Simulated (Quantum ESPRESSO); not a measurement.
Field gradients of RbH from a PBE PAW density (pw.x of a modified build of Quantum ESPRESSO, JTH datasets) with the all-electron reconstruction of Petrilli and co-workers, 30 Ha, k-mesh 7×7×7 through Γ:

```
RbH
1.0
    0.00000     2.98906     3.03412
    2.98906     0.00000     3.03412
    2.98906     2.98906     0.00000
Rb H
1 1
Direct
  0.50000   0.50000   0.50000
  0.00000   0.00000   0.00000
```
The cell was made here from a computed Materials Project entry: strained by +1 % along the cube axis and by -0.5 % across it, atoms relaxed (PBE without dispersion, pw.x of Quantum ESPRESSO, symmetry kept). The parent is RbH in Fm-3m; whether this form has been observed was not checked. Stability against distortions was not tested.

Vzz is the sum of three terms, each taken along its main axis: the smooth valence density, the ions (nucleus and frozen core) with the augmentation charges of all other spheres, and the all-electron minus smooth density in the atom's own sphere. The split hangs on the datasets.  Cores are frozen. Rb had no test against all-electron runs.

```csv
site,smooth valence density,ions and other spheres,own sphere,Vzz (a.u.)
Rb (atom 1),0.003,-0.001,___,___
```

Q: What belongs in the gaps?

A: 
- Rb (atom 1), own sphere: 0.060
- Rb (atom 1), Vzz (a.u.): 0.062
